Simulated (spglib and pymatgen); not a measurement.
BaH$_{4}$O$_{3}$ in Pmc2₁

Space group Pmc2₁ (No. 26); a = 3.9312 Å, b = 6.2814 Å, c = 6.8945 Å, α = β = γ = 90.00°

```
atom  site  symmetry       x       y       z
----  ----  --------  ------  ------  ------
Ba      2a       m..  0.0000  0.3525  0.2530
H       2b       m..  0.5000  0.6974  0.1105
H       2b       m..  0.5000  0.0143  0.0837
H       4c         1  0.2006  0.1249  0.8099
O       2a       m..  0.0000  0.2039  0.8647
O       2b       m..  0.5000  0.5659  0.0366
O       2b       m..  0.5000  0.0276  0.2236
```

Task: Describe the stacking of atomic layers parallel to (100) and the surface mesh of an ideal cut.

Result: Surface mesh 6.281 Å × 6.894 Å, angle 90.0°, area 43.31 Å². The stacking repeats (up to a lateral shift) every 3.931 Å. Layers (atoms within 0.1 Å grouped), per mesh:

| layer | height (Å) | atoms | gap to next (Å) |
|---|---|---|---|
| 1 | 0.00 | H4 O4 | 1.18 |
| 2 | 1.18 | H2 | 0.79 |
| 3 | 1.97 | Ba2 O2 | 0.79 |
| 4 | 2.75 | H2 | 1.18 |

The structure is the DFT-relaxed one (GGA, GGA+U or r2SCAN) of Materials Project entry mp-23904. Analysis: spglib and pymatgen, 0.01 Å.
